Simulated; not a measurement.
We look at the formation energy of AlPd (CsCl type, Pm-3m) from the elements. Reaction: Al (fcc) + Pd (fcc) → AlPd (CsCl type). Negative: the products are lower in energy. The value is per atom of the solid.

AlPd (CsCl type, Pm-3m), 4 atoms in the cell; this is a structure built by hand that this text hasn't matched to a measured one, k-point mesh 16×12×12 on the run's own vectors.
```
CELL_PARAMETERS angstrom
      0.00000    -3.07412     0.00000
     -4.35204     0.00000     0.00000
      0.00000     0.00000    -4.35208
ATOMIC_POSITIONS crystal
  Pd 0.00000 0.75000 0.25000
  Pd 0.00000 0.25000 0.75000
  Al 0.50000 0.75000 0.75000
  Al 0.50000 0.25000 0.25000
```

Al (fcc, Fm-3m), 1 atom in the cell, k-point mesh 26×26×26 on the run's own vectors. Conventional cell: a = b = c = 4.0416 Å, α = β = γ = 90.00°.

Pd (fcc, Fm-3m), 1 atom in the cell, k-point mesh 26×26×26 on the run's own vectors. Conventional cell: a = b = c = 3.946 Å, α = β = γ = 90.00°.

Computed with an electronic-structure code (plane waves, PAW), the program's default PAW set, cutoff 420 eV, 500 eV for r2SCAN. The structures are at rest with PBE; other levels are single points on them. Neutral cells; Fermi-Dirac smearing of at most 0.10 eV in the solids, energies taken to zero width. The lattices are those relaxed with PBE, so at other levels the solids can be strained, which adds to the spread. A dispersion term (D3(BJ), or D4 for r2SCAN) was computed beside these levels and is taken off wherever the name lacks it. The PAW files were made for PBE and serve at the other functionals too. Space groups of crystals are read within 0.01 Å. Static lattices, no vibrational contributions.

**Question.** What is the computed value (PBE)?

**Answer.** -0.86 eV/atom, for Al (fcc) + Pd (fcc) → AlPd (CsCl type).

**Question.** List the value at the remaining levels and say how far they part.

**Answer.** 
| Level | value (eV/atom) | less PBE |
|---|---|---|
| r2SCAN | -0.90 | -0.04 |

The levels shown span 0.04 eV/atom, from r2SCAN (-0.90) to PBE (-0.86).

The program is a first-principles code.
